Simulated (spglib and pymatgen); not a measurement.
```cif
data_Be104Ce8
_chemical_formula_sum 'Ce8 Be104'
_space_group_name_H-M_alt 'Fm-3c'
_space_group_IT_number 226
_space_group_name_Hall '-F 4a 2 3'
_cell_length_a 10.31005
_cell_length_b 10.31005
_cell_length_c 10.31005
_cell_angle_alpha 90.000
_cell_angle_beta 90.000
_cell_angle_gamma 90.000
loop_
_atom_site_label
_atom_site_type_symbol
_atom_site_symmetry_multiplicity
_atom_site_Wyckoff_symbol
_atom_site_fract_x
_atom_site_fract_y
_atom_site_fract_z
_atom_site_occupancy
Ce1 Ce 8 a 0.25000 0.25000 0.25000 1
Be1 Be 96 i 0.00000 0.11314 0.17555 1
Be2 Be 8 b 0.00000 0.00000 0.00000 1
```

Question: How many optical modes are there at Γ, of which symmetry, and which show in IR and Raman spectra?

Answer: Point group m-3m, 28 atoms in the primitive cell, 84 modes. Γ = 2A1g + 2A2g + 4Eg + 5T1g + 4T2g + A1u + A2u + 2Eu + 7T1u + 6T2u. Acoustic: T1u. IR active: 6T1u. Raman active: 2A1g + 4Eg + 4T2g. Silent: 2A2g + 5T1g + A1u + A2u + 2Eu + 6T2u. (Labels as in phonopy's character tables, standard setting.)

The structure is the DFT-relaxed one (GGA, GGA+U or r2SCAN) of Materials Project entry mp-457. (spglib and pymatgen; tolerance 0.01 Å.)
